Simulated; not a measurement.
Subject: the energy of configuration A over configuration B. The value is E(A) − E(B).

Cell A: a slab of composition Ti16SiH3N16, 36 atoms, square cell of 6.00 Å (36.0 Å²), symmetry P1 within 0.02 Å, 9.8 Å thick under 16 Å of vacuum, in-plane vectors held at the given values, so it may be strained; planes from bottom to top: Ti4N4 × 4 | SiH | H2, its two faces unlike (dipole correction applied); a model cell; partly filled levels (a metallic host or states in the gap) with PBE; spin state with PBE: no moments, k-point mesh 4×4×1.
```yaml
crystal:
  lattice:
    - [5.99627, 0.00000, 0.00000]
    - [0.00000, 5.99627, 0.00000]
    - [0.00000, 0.00000, 25.52904]
  atoms:
    - { symbol: Ti, position: [0.02813, 0.99937, 0.31945] }
    - { symbol: N, position: [0.27886, 0.24909, 0.31188] }
    - { symbol: N, position: [0.02853, 0.99941, 0.39626] }
    - { symbol: Ti, position: [0.27701, 0.24931, 0.39883] }
    - { symbol: Ti, position: [0.03112, 0.00285, 0.47877] }
    - { symbol: N, position: [0.27877, 0.24919, 0.48228] }
    - { symbol: N, position: [0.02831, 0.99271, 0.56245] }
    - { symbol: Ti, position: [0.28278, 0.24903, 0.56487] }
    - { symbol: Ti, position: [0.02869, 0.49953, 0.31943] }
    - { symbol: N, position: [0.27889, 0.74926, 0.31281] }
    - { symbol: N, position: [0.02856, 0.49903, 0.39626] }
    - { symbol: Ti, position: [0.27813, 0.74909, 0.40011] }
    - { symbol: Ti, position: [0.03110, 0.49553, 0.47876] }
    - { symbol: N, position: [0.27968, 0.74920, 0.48200] }
    - { symbol: N, position: [0.02813, 0.50575, 0.56234] }
    - { symbol: Ti, position: [0.27875, 0.74919, 0.55858] }
    - { symbol: Ti, position: [0.52799, 0.99884, 0.31959] }
    - { symbol: N, position: [0.77825, 0.24907, 0.31274] }
    - { symbol: N, position: [0.52849, 0.99932, 0.39631] }
    - { symbol: Ti, position: [0.77975, 0.24929, 0.40059] }
    - { symbol: Ti, position: [0.52740, 0.00440, 0.47860] }
    - { symbol: N, position: [0.77911, 0.24917, 0.48222] }
    - { symbol: N, position: [0.52934, 0.99870, 0.56525] }
    - { symbol: Ti, position: [0.78117, 0.24923, 0.56176] }
    - { symbol: Ti, position: [0.52855, 0.49908, 0.31956] }
    - { symbol: N, position: [0.77799, 0.74927, 0.31224] }
    - { symbol: N, position: [0.52852, 0.49906, 0.39629] }
    - { symbol: Ti, position: [0.77879, 0.74915, 0.39896] }
    - { symbol: Ti, position: [0.52737, 0.49394, 0.47861] }
    - { symbol: N, position: [0.77843, 0.74923, 0.48200] }
    - { symbol: N, position: [0.52935, 0.49970, 0.56520] }
    - { symbol: Ti, position: [0.77820, 0.74923, 0.55827] }
    - { symbol: Si, position: [0.08472, 0.25489, 0.65798] }
    - { symbol: H, position: [0.07875, 0.46085, 0.69192] }
    - { symbol: H, position: [0.83129, 0.25113, 0.64251] }
    - { symbol: H, position: [0.08111, 0.05891, 0.69506] }
```

Cell B: a slab of composition Ti16SiH3N16, 36 atoms, square cell of 6.00 Å (36.0 Å²), symmetry P1 within 0.02 Å, 9.5 Å thick under 15 Å of vacuum, in-plane vectors held at the given values, so it may be strained; planes from bottom to top: Ti4N4 × 4 | SiH2 | H; a model cell; partly filled levels (a metallic host or states in the gap) with PBE; spin state with PBE: no moments, k-point mesh 4×4×1.
```yaml
crystal:
  lattice:
    - [5.99627, 0.00000, 0.00000]
    - [0.00000, 5.99627, 0.00000]
    - [0.00000, 0.00000, 24.65249]
  atoms:
    - { symbol: Ti, position: [0.98792, 0.00066, 0.32748] }
    - { symbol: N, position: [0.23695, 0.24975, 0.32089] }
    - { symbol: N, position: [0.98780, 0.00067, 0.40766] }
    - { symbol: Ti, position: [0.23878, 0.25165, 0.41037] }
    - { symbol: Ti, position: [0.98694, 0.00076, 0.49377] }
    - { symbol: N, position: [0.23914, 0.25201, 0.49606] }
    - { symbol: N, position: [0.98972, 0.00052, 0.58436] }
    - { symbol: Ti, position: [0.22870, 0.24225, 0.57582] }
    - { symbol: Ti, position: [0.98790, 0.50067, 0.32780] }
    - { symbol: N, position: [0.23693, 0.75159, 0.32087] }
    - { symbol: N, position: [0.98766, 0.50068, 0.40753] }
    - { symbol: Ti, position: [0.23881, 0.74967, 0.41034] }
    - { symbol: Ti, position: [0.98628, 0.50054, 0.49373] }
    - { symbol: N, position: [0.23913, 0.74934, 0.49607] }
    - { symbol: N, position: [0.98744, 0.50071, 0.58142] }
    - { symbol: Ti, position: [0.22882, 0.75911, 0.57584] }
    - { symbol: Ti, position: [0.48772, 0.00066, 0.32783] }
    - { symbol: N, position: [0.73885, 0.24968, 0.32083] }
    - { symbol: N, position: [0.48771, 0.00068, 0.40756] }
    - { symbol: Ti, position: [0.73664, 0.25169, 0.41045] }
    - { symbol: Ti, position: [0.48892, 0.00079, 0.49370] }
    - { symbol: N, position: [0.73633, 0.25198, 0.49587] }
    - { symbol: N, position: [0.48767, 0.00065, 0.58197] }
    - { symbol: Ti, position: [0.74865, 0.23856, 0.57668] }
    - { symbol: Ti, position: [0.48745, 0.50070, 0.32811] }
    - { symbol: N, position: [0.73882, 0.75160, 0.32087] }
    - { symbol: N, position: [0.48771, 0.50068, 0.40828] }
    - { symbol: Ti, position: [0.73669, 0.74969, 0.41047] }
    - { symbol: Ti, position: [0.48846, 0.50061, 0.48900] }
    - { symbol: N, position: [0.73633, 0.74935, 0.49591] }
    - { symbol: N, position: [0.47927, 0.50111, 0.59840] }
    - { symbol: Ti, position: [0.74837, 0.76258, 0.57653] }
    - { symbol: Si, position: [0.56946, 0.49644, 0.66478] }
    - { symbol: H, position: [0.71540, 0.69849, 0.67582] }
    - { symbol: H, position: [0.39139, 0.48917, 0.70751] }
    - { symbol: H, position: [0.71924, 0.29430, 0.67321] }
```

Plane-wave PAW calculations with the program, its default PAW set, cutoff 420 eV, 500 eV for r2SCAN. The structures are at rest with PBE, within the held lattices; other levels are single points on them. Neutral cells; Fermi-Dirac smearing of at most 0.05 eV in the solids, energies taken to zero width. The lattices are those relaxed with PBE or held as stated, so at other levels the solids can be strained, which adds to the spread. Larger cells are relaxed from a start prepared with the learned potential CHGNet, on a coarser mesh till forces fall under 0.03 eV/Å, which some starts already meet. A dispersion term (D3(BJ), or D4 for r2SCAN) was computed beside these levels and is taken off wherever the name lacks it. The PAW files were made for PBE and serve at the other functionals too. Space groups of crystals are read within 0.01 Å. No zero-point or thermal terms. The structures are the rest points that the relaxations reached, not proven lowest. No correction for cell size.

Levels: PBE, LDA, PBEsol, RPBE, r2SCAN, r2SCAN+D4.

Task: Which lies lower at each level?

Result: A: PBE (-0.08), RPBE (-0.15), r2SCAN (-0.12), r2SCAN+D4 (-0.12); B: LDA (0.14); too close to call: PBEsol (0.03) (values in eV; within 0.05 eV of zero counts as too close to call). The levels shown span 0.29 eV, from RPBE (-0.15) to LDA (0.14). They disagree on the sign.
